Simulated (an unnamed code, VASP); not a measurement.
# Cross-check of AlSiPb between VASP and the unnamed code, part 2 of 2

One calculation is typed for both programs; each brings its own data sets. How far apart do they land? The cell is generated by rule, not measured, and may not be a known phase. Of the first pair: The two relaxations start from unlike cells of this crystal (the structure described is the unnamed code's start), so only their ends are compared.

VASP 6.6.1 and the unnamed code.

So far: Starting point; VASP: relaxation of cell and atoms, PBEsol, pair 1; the unnamed code: relaxation of cell and atoms, PBEsol, pair 1; Comparison.

**5. VASP: relaxation of cell and atoms, PBEsol, pair 2**

Level of this step: PBEsol; plane waves and PAW (Pb_d, Al, Si); invented cell (VASP).

The relaxed volume is the usual yardstick between codes: in a stiff, nearly cubic crystal its relative difference is about their pressure difference at one cell divided by the bulk modulus. Its start cell is another than that of the pair before, and may be another structure of the material.

The input, INCAR:

```
SYSTEM = AlSiPb
PREC = Accurate
ENCUT = 500
EDIFF = 1E-07
NELM = 120
ISMEAR = 0
SIGMA = 0.1
LREAL = .FALSE.
ALGO = Normal
GGA = PS
NBANDS = 16
LORBIT = 11
LWAVE = .FALSE.
LCHARG = .FALSE.
ISIF = 3
IBRION = 2
NSW = 80
EDIFFG = -0.005
LASPH = .TRUE.
GGA_COMPAT = .FALSE.
NELMIN = 4
KPAR = 2
```

The input, POSCAR:

```
AlSiPb
1.0
    4.2550750000     -0.0000030000      0.0000000000
   -2.1275340000      3.6850040000      0.0000000000
    0.0000000000      0.0000000000      4.3000200000
Pb Al Si
1 1 1
Direct
    0.0000000000      0.0000000000      0.0000000000
    0.6666665552      0.3333334238      0.5000000000
    0.3333332098      0.6666665762      0.5000000000
```

The input, KPOINTS:

```
Automatic mesh
0
Gamma
9 9 8
0 0 0
```

The projector-augmented-wave data sets are Pb_d, Al and Si (PBE family, release 64).

The run is started by

```console
mpirun -np 2 vasp_std
```

Numbers of over 12 decimals in the logs are rounded to 6 here.

The log of the run:

```text
[banner, memory and clock lines left out]
running    2 mpi-ranks, on    1 nodes
[...]
[... a notice as in an earlier step ...]

 LDA part: xc-table for (Slater+PW92), standard interpolation
 POSCAR, INCAR and KPOINTS ok, starting setup
[...]
entering main loop
       N       E                     dE             d eps       ncg     rms          rms(c)
DAV:   1     0.131389788326E+03    0.13139E+03   -0.91051E+03  1920   0.120E+03
DAV:   2    -0.600148738615E+01   -0.13739E+03   -0.13424E+03  2104   0.302E+02
DAV:   3    -0.132890746500E+02   -0.72876E+01   -0.72287E+01  2560   0.718E+01
DAV:   4    -0.134348958387E+02   -0.14582E+00   -0.14577E+00  2496   0.118E+01
[...]
DAV:  11    -0.130726188992E+02    0.65371E-05   -0.55572E-05  2560   0.656E-02    0.170E-02
DAV:  12    -0.130726181526E+02    0.74663E-06   -0.49922E-06  2440   0.172E-02    0.567E-03
DAV:  13    -0.130726181187E+02    0.33937E-07   -0.23146E-07  2272   0.311E-03
   1 F= -.13072618E+02 E0= -.13069886E+02  d E =-.130726E+02
[... from here on, the cycles between the ionic steps are left out ...]
   2 F= -.13072813E+02 E0= -.13070043E+02  d E =-.194664E-03
   3 F= -.13072836E+02 E0= -.13070048E+02  d E =-.218204E-03
   4 F= -.13072978E+02 E0= -.13070146E+02  d E =-.141369E-03
   5 F= -.13073037E+02 E0= -.13070158E+02  d E =-.200585E-03
[...]
reached required accuracy - stopping structural energy minimisation
```

From OUTCAR (step 5):

```text
  Total       -0.0083354     -0.0083354      0.0025735     -0.0000000     -0.0000000      0.0000000
  in kB       -0.1970382     -0.1970381      0.0608356     -0.0000000     -0.0000000      0.0000000
  external PRESSURE =      -0.1110802 kB  Pullay stress =       0.0000000 kB

 POSITION                                       TOTAL-FORCE (eV/Angst)
 -----------------------------------------------------------------------------------
     -2.12594      3.68224      4.32904        -0.000000     -0.000000     -0.000000
      2.12594      1.22741      2.16452         0.000000     -0.000000      0.000000
      0.00000      2.45482      2.16452         0.000000      0.000000      0.000000
 -----------------------------------------------------------------------------------
    total drift:                               -0.000031      0.000025      0.000000

  FREE ENERGIE OF THE ION-ELECTRON SYSTEM (eV)
  ---------------------------------------------------
  free  energy   TOTEN  =       -13.0730369074 eV

  energy  without entropy=      -13.0672786769  energy(sigma->0) =      -13.07015779

[... 1 part as in an earlier step ...]

[... 3 further parts left out ...]
[key lines of the parts left out:]
E-fermi :   7.0358
```

**6. The unnamed code: relaxation of cell and atoms, PBEsol, pair 2**

The same cell, functional, mesh and smearing now go to the unnamed code, which takes its cutoff from its data sets.

The cell is taken from a series of runs on this material, whose earlier steps may have relaxed, scaled, displaced or heated it; both programs get it as it stands.

The input, input.yaml:

```yaml
crystal:
  lattice:
    - [4.2550745357, -3.3235e-06, 0.0]
    - [-2.1275343896, 3.6850043047, 0.0]
    - [0.0, 0.0, 4.3000198392]
  atoms:
    - { symbol: Pb, position: [0.0, 0.0, 0.0] }
    - { symbol: Al, position: [0.6666666667, 0.3333333333, 0.5] }
    - { symbol: Si, position: [0.3333333333, 0.6666666667, 0.5] }
kpoints:
  mp_grid: { grid: [9, 9, 8] }
hamiltonian:
  xc: pbesol
scf:
  occupations: { method: gaussian, width: 0.1 }
output:
  forces: true
  stress: true
  eigenvalues: true
relax:
  adjacent_minimum: "off"
  f_tol: 0.005
  max_steps: 80
  cell: { stress_tol: 0.05 }
```

The run is started by

```console
dft run input.yaml --threads 8 --pin off --max-ram 14336MiB --backend cpu --events-out ev --progress --plain --runs-dir out
```

The log of the run:

```text
[...]
Crystal: 3 atoms, lattice volume = 67.424 Å³
Basis set: ecut = 420 eV, 1317 PW (Γ), exchange–correlation on 60×60×60 points (8 copies of the dense FFT grid, shifted against one another)
Bands: 15, of which v1, the nominal top of the filled ones, is band 11 counted from 1 (10 counted from 0)
Symmetry: 12 space group operations
[...]
k-points: 60 of 648 (time reversal used)
[...]
--- Relaxed structure (3 steps of the walk, 3 accepted, 1 SCFs on fresh bases) ---
[...]
cell:  # Å, volume = 67.7861 Å³
    - [4.249992, -3.3195386234231253e-6, 5.180325040952053e-19]
    - [-2.124993, 3.680603, -2.590159016369865e-19]
    - [5.235043537450145e-19, 0, 4.333448]
  atoms:
    - { symbol: Pb, position: [0, 0, 0] }
    - { symbol: Al, position: [0.666667, 0.333333, 0.5] }
    - { symbol: Si, position: [0.333333, 0.666667, 0.5] }
[key lines of the parts left out:]
SCF converged after 4 iterations
Free energy (F): -12900.217971 eV
Fermi energy:    8.785323 eV
P = ⅓ Tr σ = 0.0043 GPa (0.043 kbar)
```

Elapsed: 3.9 s, on 8 threads of Arm Neoverse V2, shared host; peak memory 0.5 GiB.

**7. Comparison**

Both answers:

| quantity | unnamed code | VASP | difference |
| --- | --- | --- | --- |
| volume (Å³) | 67.79 | 67.78 | +0.01 % |
| edge a after relaxation, in the typed setting (Å) | 4.250 | 4.252 | -0.04 % |
| edge c after relaxation, in the typed setting (Å) | 4.333 | 4.329 | +0.10 % |

**8. VASP: relaxation of cell and atoms, PBEsol, pair 3**

The relaxed volume is the usual yardstick between codes: in a stiff, nearly cubic crystal its relative difference is about their pressure difference at one cell divided by the bulk modulus.

INCAR: that of step 5 with these lines changed.

```diff
@@ -5,4 +5,4 @@
 NELM = 120
-ISMEAR = 0
-SIGMA = 0.1
+ISMEAR = 1
+SIGMA = 0.15
 LREAL = .FALSE.
```

The input, POSCAR:

```
AlSiPb
1.0
    4.2499920000     -0.0000030000      0.0000000000
   -2.1249930000      3.6806030000      0.0000000000
    0.0000000000      0.0000000000      4.3334480000
Pb Al Si
1 1 1
Direct
    0.0000000000      0.0000000000      0.0000000000
    0.6666665761      0.3333331522      0.5000000000
    0.3333332881      0.6666665761      0.5000000000
```

The input, KPOINTS:

```
Automatic mesh
0
Gamma
10 10 8
0 0 0
```

The run is started by

```console
mpirun -np 2 vasp_std
```

The log of the run:

```text
[... set-up lines as in an earlier step ...]
 entering main loop
       N       E                     dE             d eps       ncg     rms          rms(c)
DAV:   1     0.131972005906E+03    0.13197E+03   -0.91618E+03  2240   0.120E+03
DAV:   2    -0.551511050164E+01   -0.13749E+03   -0.13414E+03  2376   0.302E+02
DAV:   3    -0.132957630449E+02   -0.77807E+01   -0.76808E+01  3064   0.748E+01
DAV:   4    -0.134418392927E+02   -0.14608E+00   -0.14604E+00  2656   0.119E+01
[...]
DAV:  11    -0.130635790856E+02    0.88787E-05   -0.64639E-05  3032   0.716E-02    0.186E-02
DAV:  12    -0.130635786524E+02    0.43319E-06   -0.51691E-06  2704   0.147E-02    0.605E-03
DAV:  13    -0.130635786127E+02    0.39694E-07   -0.18816E-07  2624   0.280E-03
   1 F= -.13063579E+02 E0= -.13063358E+02  d E =-.130636E+02
[...]
N       E                     dE             d eps       ncg     rms          rms(c)
DAV:   1    -0.130636930868E+02   -0.11443E-03   -0.35039E-03  2936   0.969E-01    0.534E-02
DAV:   2    -0.130635998710E+02    0.93216E-04   -0.21252E-04  2904   0.245E-01    0.201E-02
DAV:   3    -0.130635855059E+02    0.14365E-04   -0.64599E-05  2880   0.125E-01    0.233E-03
DAV:   4    -0.130635849086E+02    0.59738E-06   -0.14347E-06  2584   0.118E-02    0.133E-03
DAV:   5    -0.130635846022E+02    0.30635E-06   -0.21737E-07  1832   0.644E-03    0.740E-04
DAV:   6    -0.130635844873E+02    0.11486E-06   -0.61042E-08  1344   0.380E-03    0.266E-04
DAV:   7    -0.130635844867E+02    0.64460E-09   -0.10090E-08  1216   0.944E-04
   2 F= -.13063584E+02 E0= -.13063371E+02  d E =-.587402E-05
 trial-energy change:   -0.000006  1 .order   -0.000005   -0.000013    0.000003
 step:   0.8465(harm=  0.8130)  dis= 0.00000  next Energy=   -13.063585 (dE=-0.611E-05)
 reached required accuracy - stopping structural energy minimisation
```

Parts of OUTCAR (step 8):

```text
  Total       -0.0055863     -0.0055863      0.0015406     -0.0000000      0.0000000     -0.0000000
  in kB       -0.1319318     -0.1319319      0.0363839     -0.0000000      0.0000000     -0.0000000
  external PRESSURE =      -0.0758266 kB  Pullay stress =       0.0000000 kB

 POSITION                                       TOTAL-FORCE (eV/Angst)
 -----------------------------------------------------------------------------------
     -0.00000      0.00000      0.00000        -0.000000      0.000000      0.000000
      2.12564      1.22723      2.16712         0.000000     -0.000000     -0.000000
      0.00000      2.45447      2.16712         0.000000      0.000000      0.000000
 -----------------------------------------------------------------------------------
    total drift:                               -0.000000     -0.000030      0.000000

  FREE ENERGIE OF THE ION-ELECTRON SYSTEM (eV)
  ---------------------------------------------------
  free  energy   TOTEN  =       -13.0635844867 eV

  energy  without entropy=      -13.0629434678  energy(sigma->0) =      -13.06337081

[... 1 part as in an earlier step ...]

[... 3 further parts left out ...]
[key lines of the parts left out:]
E-fermi :   7.0123
```

**9. The unnamed code: relaxation of cell and atoms, PBEsol, pair 3**

The same cell, functional, mesh and smearing now go to the unnamed code, which takes its cutoff from its data sets.

The cell is taken from a series of runs on this material, whose earlier steps may have relaxed, scaled, displaced or heated it; both programs get it as it stands.

The input, input.yaml:

```yaml
crystal:
  lattice:
    - [4.2499920306, -3.3195e-06, 0.0]
    - [-2.1249931405, 3.6806027242, 0.0]
    - [0.0, 0.0, 4.3334478777]
  atoms:
    - { symbol: Pb, position: [0.0, 0.0, 0.0] }
    - { symbol: Al, position: [0.6666666667, 0.3333333333, 0.5] }
    - { symbol: Si, position: [0.3333333333, 0.6666666667, 0.5] }
kpoints:
  mp_grid: { grid: [10, 10, 8] }
hamiltonian:
  xc: pbesol
scf:
  occupations: { method: methfessel_paxton, width: 0.15 }
output:
  forces: true
  stress: true
  eigenvalues: true
  write_density: true
  write_potential: true
  elf: true
  volumetric_format: npy
relax:
  adjacent_minimum: "off"
  f_tol: 0.001
  max_steps: 60
  cell: { stress_tol: 0.01 }
```

The run is started by

```console
dft run input.yaml --threads 8 --pin off --max-ram 14336MiB --backend cpu --events-out ev --progress --plain --runs-dir out
```

The log of the run:

```text
[...]
Crystal: 3 atoms, lattice volume = 67.786 Å³
Basis set: ecut = 420 eV, 1317 PW (Γ), exchange–correlation on 60×60×60 points (8 copies of the dense FFT grid, shifted against one another)
Bands: 15, of which v1, the nominal top of the filled ones, is band 11 counted from 1 (10 counted from 0)
Symmetry: 12 space group operations
[...]
k-points: 70 of 800 (time reversal used)
[...]
--- Relaxed structure (3 steps of the walk, 3 accepted, 1 SCFs on fresh bases) ---
[...]
cell:  # Å, volume = 67.8471 Å³
    - [4.250052, -3.3195632038717396e-6, 0.0]
    - [-2.125023, 3.680654, 0.0]
    - [0.0, 0.0, 4.337227]
  atoms:
    - { symbol: Pb, position: [0, 0, 0.0] }
    - { symbol: Al, position: [0.666667, 0.333333, 0.5] }
    - { symbol: Si, position: [0.333333, 0.666667, 0.5] }
[key lines of the parts left out:]
SCF converged after 5 iterations
Free energy (F): -12900.208437 eV
Fermi energy:    8.761376 eV
P = ⅓ Tr σ = -0.0026 GPa (-0.026 kbar)
```

Run time: 4.3 s. Hardware: 8 threads of Arm Neoverse V2, shared host; peak memory 0.51 GiB.

**10. Comparison**

The two programs side by side:

| quantity | unnamed code | VASP | difference |
| --- | --- | --- | --- |
| volume (Å³) | 67.85 | 67.84 | +0.01 % |
| edge a after relaxation, in the typed setting (Å) | 4.250 | 4.251 | -0.03 % |
| edge c after relaxation, in the typed setting (Å) | 4.337 | 4.334 | +0.07 % |

**11. Summary of results**

- difference in edge c after relaxation, in the typed setting (relaxation of cell and atoms, PBEsol, pair 1): 0.074 %
- difference in edge c after relaxation, in the typed setting (relaxation of cell and atoms, PBEsol, pair 2): 0.10 %
- difference in edge c after relaxation, in the typed setting (relaxation of cell and atoms, PBEsol, pair 3): 0.069 %

The difference in edge c after relaxation, in the typed setting is 0.10 % (relaxation of cell and atoms, PBEsol, pair 2), within the 1.2 % picked in this series as the mark of a large difference, as far as the stopping tolerances let one tell. 3 further pairs of this series are not shown here. How closely two codes agree says nothing of how well the functional describes the real material.

[Lines on the potential files, build, host, timing and source positions are cut from VASP's logs without a mark.]

[Logs are printed without paths, hosts, clocks, repeated set-up lines and the standing remarks that a program may print on its own settings, such as how far it seeks lower states.]

[Hosts, paths, dates, database ids (printed as entryN), source tags and the programs' standing remarks are cut or masked in the printed files.]

[VASP runs that did not converge can be left out without a line of their own.]
